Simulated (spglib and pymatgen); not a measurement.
```yaml
crystal:
  lattice:
    - [-2.07991, 2.07991, 5.28284]
    - [2.07991, -2.07991, 5.28284]
    - [2.07991, 2.07991, -5.28284]
  atoms:
    - { symbol: Nd, position: [0.00000, 0.00000, 0.00000] }
    - { symbol: Ga, position: [0.61706, 0.61706, 0.00000] }
    - { symbol: Ga, position: [0.38294, 0.38294, 0.00000] }
    - { symbol: Ga, position: [0.75000, 0.25000, 0.50000] }
    - { symbol: Cu, position: [0.25000, 0.75000, 0.50000] }
```

**Question.** Compute the reciprocal basis b1, b2, b3 (a_i·b_j = 2π δ_ij).

**Answer.** rows in 1/Å:
```
0.0000  1.5105  0.5947
1.5105  0.0000  0.5947
1.5105  1.5105  0.0000
```

Zone volume 2.713 Å⁻³.

**Question.** How many irreducible k-points remain of a Γ-centred 12×12×12 mesh, with time reversal?

**Answer.** 163 of 1728.

The structure is the DFT-relaxed one (GGA, GGA+U or r2SCAN) of Materials Project entry mp-1220168. Worked out with spglib and pymatgen to 0.01 Å.
